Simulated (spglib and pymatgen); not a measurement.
```yaml
crystal:
  lattice:
    - [0.00000, 3.81350, 3.81350]
    - [3.81350, 0.00000, 3.81350]
    - [3.81350, 3.81350, 0.00000]
  atoms:
    - { symbol: Ce, position: [0.00000, 0.00000, 0.00000] }
    - { symbol: In, position: [0.75000, 0.75000, 0.75000] }
    - { symbol: Pt, position: [0.37556, 0.37556, 0.37556] }
    - { symbol: Pt, position: [0.87332, 0.37556, 0.37556] }
    - { symbol: Pt, position: [0.37556, 0.87332, 0.37556] }
    - { symbol: Pt, position: [0.37556, 0.37556, 0.87332] }
```

### Question
Compute the reciprocal basis b1, b2, b3 (a_i·b_j = 2π δ_ij).

### Answer
rows in 1/Å:
```
-0.8238   0.8238   0.8238
 0.8238  -0.8238   0.8238
 0.8238   0.8238  -0.8238
```

Zone volume 2.236 Å⁻³.

### Question
How many irreducible k-points remain of a Γ-centred 10×10×10 mesh, with time reversal?

### Answer
47 of 1000.

The structure is the DFT-relaxed one (GGA, GGA+U or r2SCAN) of Materials Project entry mp-1071478. (spglib and pymatgen; tolerance 0.01 Å.)
